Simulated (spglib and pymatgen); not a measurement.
Te₂W structure problem

Te2W: orthorhombic, a = 3.5186 Å, b = 6.3023 Å, c = 15.0058 Å, α = 90.00°, β = 90.00°, γ = 90.00°.

Task: Give the spacings of the planes (2 1 -2) and (-2 2 1) and the angle between them.

Result: d(2 1 -2) = 1.653 Å, d(-2 2 1) = 1.528 Å, angle between normals 135.3°; both lie in the zone [526].

Task: Compute d for (203) and (323) and their interplanar angle.

Result: d(203) = 1.660 Å, d(323) = 1.074 Å, angle between normals 20.8°; both lie in the zone [-6 3 4].

Task: Give the spacings of the planes (332) and (3 0 -2) and the angle between them.

Result: d(332) = 1.015 Å, d(3 0 -2) = 1.159 Å, angle between normals 33.5°; both lie in the zone [-2 4 -3].

The structure is the DFT-relaxed one (GGA, GGA+U or r2SCAN) of Materials Project entry mp-22693. By spglib and pymatgen, symprec 0.01 Å.
